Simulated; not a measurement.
Band structure of Li3In (P1, 4 atoms in the cell).

```
CELL_PARAMETERS angstrom
      0.00000     3.29347     3.29347
      3.29347     0.00000     3.29347
      3.29347     3.29347     0.00000
ATOMIC_POSITIONS crystal
  Li 0.24302 0.25498 0.25146
  Li 0.75561 0.74692 0.74587
  Li 0.50309 0.49569 0.50352
  In 0.99827 0.00241 0.99915
```

Level of theory: PBEsol, PAW files made with PBE (plane waves).

Settings: basis.ecutwfc = 420 eV; kpoints.mp_grid.grid = 6 6 6; hamiltonian.xc = pbesol; hamiltonian.pseudopotentials = {kind: paw} (an earlier, softer set of the program's PAW files); scf.occupations.method = gaussian; scf.occupations.width = 0.136 eV; kpoints.band_path.npoints = 8.

The starting cell comes from a database of computed structures (which also holds hypothetical and non-ambient phases and stackings), without a prior relaxation at this level. Its atoms were displaced at random from the sites of space group no. 225.

Levels in eV from the Fermi level, bands 9 to 14:
```csv
point,9,10,11,12,13,14
Γ,-6.59,2.21,2.23,2.25,3.59,3.59
X,-4.86,-2.18,-0.82,-0.81,1.71,3.65
W,-4.82,-1.63,-1.61,-1.35,3.94,4.99
K,-4.88,-1.87,-1.79,-0.36,2.54,5.05
L,-5.38,-2.76,1.26,1.35,2.71,2.80
U,-4.88,-1.87,-1.79,-0.36,2.54,5.05
```

Bands cross the Fermi level along this path, so the cell is metallic at this level.

Keys are those of the program.
